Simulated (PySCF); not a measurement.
Calculation: PBE-D3(BJ)/def2-TZVP // PBE0-D3(BJ)/def2-SVP (PySCF 2.14.0). Isolated molecules, 0 K electronic values unless said otherwise. One relaxed conformer stands for a flexible species; it need not be the lowest. Excitations are Tamm–Dancoff values on a coarser integration grid. The basis has no diffuse functions, so Rydberg states are missing or too high.

Reference species (SMILES): `[O](C)[Ge]([O]C)([Br])[O]C` (neutral, multiplicity 1).

| Property | Result |
|---|---|
| S1 excitation (TDA) | 5.29 eV |
| S1 oscillator strength | 0.004 |
| LUMO | -1.61 eV |
| HOMO–LUMO gap | 5.16 eV |

After one change: the S1 excitation (TDA) drops by 1.39 eV; the S1 oscillator strength hardly moves; the LUMO decreases by 2.12 eV; the HOMO–LUMO gap decreases by 1.40 eV.

Question: Which change was made? The new species is one of these.
(A) `[Br][Ge]([Br])([Br])[Br]`
(B) `C[O][Ge]([O]C)([O]C)[O]C`
(C) `C[O][Ge]([Br])([Br])[Br]` (C–O–Ge–Br torsion 60°)
(D) `C[O][Ge]([Br])([Br])[O]C` (C–O–Ge–Br torsion -179°, Br–Ge–O–C torsion 63°)

Answer: A, `[Br][Ge]([Br])([Br])[Br]`
